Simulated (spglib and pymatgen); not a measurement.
Tb4Ga12Pt: one structure

Tb₄Ga₁₂Pt: cubic, a = 8.5685 Å, b = 8.5685 Å, c = 8.5685 Å, α = 90.00°, β = 90.00°, γ = 90.00°.

### Question
Give the spacings of the planes (0 -1 3) and (-1 1 3) and the angle between them.

### Answer
d(0 -1 3) = 2.710 Å, d(-1 1 3) = 2.584 Å, angle between normals 40.3°; both lie in the zone [-6 -3 -1].

### Question
Give the spacings of the planes (2 -2 1) and (1 -2 3) and the angle between them.

### Answer
d(2 -2 1) = 2.856 Å, d(1 -2 3) = 2.290 Å, angle between normals 36.7°; both lie in the zone [-4 -5 -2].

### Question
Compute d for (-1 1 0) and (0 -1 3) and their interplanar angle.

### Answer
d(-1 1 0) = 6.059 Å, d(0 -1 3) = 2.710 Å, angle between normals 102.9°; both lie in the zone [331].

Coordinates from mp-568053 of the Materials Project (computed, not measured). By spglib and pymatgen, symprec 0.01 Å.
